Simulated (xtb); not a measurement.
tellurophene (C4H4Te), singlet, geometry from GFN2-xTB; GFN2-xTB (xtb 6.7.1).

Here is a job for xtb.
```
$ xtb mol.xyz --gfn 2 --hess --json

# file mol.xyz
9

C      0.51514840    -1.96389458    -0.63114858
C     -0.89984360    -1.82959129    -0.60289761
C     -1.40051607    -0.63668794    -0.22155622
Te     0.07551653     0.74466981     0.24224604
C      1.24591129    -0.88787232    -0.27439338
H      0.97480673    -2.89421104    -0.92779972
H     -1.53762454    -2.65574482    -0.87763785
H     -2.44786994    -0.40604627    -0.15809830
H      2.31962786    -0.85855104    -0.25328362
```

What the program printed (banner, timings and long lists left out):

```
   ID    Z sym.   atoms
    1    6 C      1-3, 5
    2   52 Te     4
    3    1 H      6-9

           -------------------------------------------------
          |                Calculation Setup                |
           -------------------------------------------------

           -------------------------------------------------
          |                 G F N 2 - x T B                 |
           -------------------------------------------------

          ...................................................
          :                      SETUP                      :
          :.................................................:
          :  # basis functions                  30          :
          :  # atomic orbitals                  29          :
          :  # shells                           15          :
          :  # electrons                        26          :
          :  max. iterations                   250          :
          :  Hamiltonian                  GFN2-xTB          :
          :  restarted?                      false          :
          :  GBSA solvation                  false          :
          :  PC potential                    false          :
          :  electronic temp.          300.0000000     K    :
          :  accuracy                    1.0000000          :
          :  -> integral cutoff          0.2500000E+02      :
          :  -> integral neglect         0.1000000E-07      :
          :  -> SCF convergence          0.1000000E-05 Eh   :
          :  -> wf. convergence          0.1000000E-03 e    :
          :  Broyden damping             0.4000000          :
          :  net charge                          0          :
          :  unpaired electrons                  0          :
          ...................................................

 iter      E             dE          RMSdq      gap      omega  full diag
   1    -13.7601292 -0.137601E+02  0.549E+00    3.79       0.0  T
   2    -13.4314363  0.328693E+00  0.584E+00    2.64       1.0  T
   3    -13.7393244 -0.307888E+00  0.325E+00    3.73       1.0  T
   4    -13.8354189 -0.960945E-01  0.180E+00    3.66       1.0  T
   5    -13.8369508 -0.153196E-02  0.154E+00    3.56       1.0  T
   6    -13.8358499  0.110093E-02  0.918E-01    3.54       1.0  T
   7    -13.8371312 -0.128127E-02  0.440E-01    3.59       1.0  T
   8    -13.8371482 -0.169973E-04  0.922E-02    3.58       1.0  T
   9    -13.8371457  0.245939E-05  0.261E-02    3.58       1.3  T
  10    -13.8371486 -0.286771E-05  0.164E-02    3.59       2.0  T
  11    -13.8371489 -0.334971E-06  0.311E-03    3.59      10.7  T
  12    -13.8371489 -0.155817E-08  0.361E-04    3.59      92.3  T
  13    -13.8371489 -0.158753E-10  0.136E-04    3.59     245.3  T

   *** convergence criteria satisfied after 13 iterations ***

         :::::::::::::::::::::::::::::::::::::::::::::::::::::
         ::                     SUMMARY                     ::
         :::::::::::::::::::::::::::::::::::::::::::::::::::::
         :: total energy             -13.630049644475 Eh    ::
         :: gradient norm              0.000039477365 Eh/a0 ::
         :: HOMO-LUMO gap              3.587024436369 eV    ::
         ::.................................................::
         :: SCC energy               -13.837146550160 Eh    ::
         :: -> isotropic ES            0.002709440352 Eh    ::
         :: -> anisotropic ES          0.002309201743 Eh    ::
         :: -> anisotropic XC          0.007010216181 Eh    ::
         :: -> dispersion             -0.007035991935 Eh    ::
         :: repulsion energy           0.207096905684 Eh    ::
         :: add. restraining           0.000000000000 Eh    ::
         :: total charge              -0.000000000000 e     ::
         :::::::::::::::::::::::::::::::::::::::::::::::::::::

           -------------------------------------------------
          |                Numerical Hessian                |
[...]
 IR intensities (km·mol⁻¹)
   1:  0.00   2:  0.02   3:  0.02   4:  0.01   5:  0.02   6:  0.02   7:  5.28   8:  5.59
   9:  0.01  10: 15.52  11: 10.28  12: 50.01  13:  0.02  14:  4.55  15:  1.78  16:  0.03
  17:  0.02  18:  8.28  19:  0.00  20: 21.26  21: 29.34  22: 79.28  23: 13.63  24: 11.54
  25: 33.58  26: 65.18  27:  9.25
 Raman intensities (Ä⁴*amu⁻¹)
   1:  0.00   2:  0.00   3:  0.00   4:  0.00   5:  0.00   6:  0.00   7:  0.00   8:  0.00
   9:  0.00  10:  0.00  11:  0.00  12:  0.00  13:  0.00  14:  0.00  15:  0.00  16:  0.00
  17:  0.00  18:  0.00  19:  0.00  20:  0.00  21:  0.00  22:  0.00  23:  0.00  24:  0.00
  25:  0.00  26:  0.00  27:  0.00
 output can be read by thermo (or use thermo option).
 writing <g98.out> molden fake output.
 recommended (thermochemical) frequency scaling factor: 1.0
           -------------------------------------------------
          |             Thermodynamic Functions             |
           -------------------------------------------------

c2v symmetry found (for desy threshold:  0.10E+00) used in thermo

          ...................................................
          :                      SETUP                      :
          :.................................................:
          :  # frequencies                          21      :
          :  # imaginary freq.                       0      :
          :  linear?                             false      :
          :  only rotor calc.                    false      :
          :  symmetry                              c2v      :
          :  rotational number                       2      :
          :  scaling factor                  1.0000000      :
          :  rotor cutoff                   50.0000000 cm⁻¹ :
          :  imag. cutoff                  -20.0000000 cm⁻¹ :
          :.................................................:

    mode    ω/cm⁻¹     T·S(HO)/kcal·mol⁻¹    T·S(FR)/kcal·mol⁻¹   T·S(vib)
   ------------------------------------------------------------------------
   ------------------------------------------------------------------------

   temp. (K)  partition function   enthalpy   heat capacity  entropy
                                   cal/mol     cal/K/mol   cal/K/mol   J/K/mol
 298.15  VIB   2.11                 1115.680     11.102      5.226
         ROT  0.756E+05              888.752      2.981     25.305
         INT  0.160E+06             2004.432     14.083     30.531
         TR   0.233E+28             1481.254      4.968     41.446
         TOT                        3485.6864    19.0512    71.9771   301.1524

       T/K    H(0)-H(T)+PV         H(T)/Eh          T*S/Eh         G(T)/Eh
   ------------------------------------------------------------------------
    298.15    0.555479E-02    0.683941E-01    0.341987E-01    0.341954E-01
   ------------------------------------------------------------------------

         :::::::::::::::::::::::::::::::::::::::::::::::::::::
         ::                  THERMODYNAMIC                  ::
         :::::::::::::::::::::::::::::::::::::::::::::::::::::
         :: total free energy         -13.595854236549 Eh   ::
         ::.................................................::
         :: total energy              -13.630049644473 Eh   ::
         :: zero point energy           0.062839277261 Eh   ::
         :: G(RRHO) w/o ZPVE           -0.028643869337 Eh   ::
         :: G(RRHO) contrib.            0.034195407924 Eh   ::
         :::::::::::::::::::::::::::::::::::::::::::::::::::::

           -------------------------------------------------
          | TOTAL ENERGY              -13.630049644473 Eh   |
          | TOTAL ENTHALPY            -13.561655572392 Eh   |
          | TOTAL FREE ENERGY         -13.595854236549 Eh   |
          | GRADIENT NORM               0.000039566943 Eh/α |
          | HOMO-LUMO GAP               3.587022335032 eV   |
           -------------------------------------------------

normal termination of xtb
```
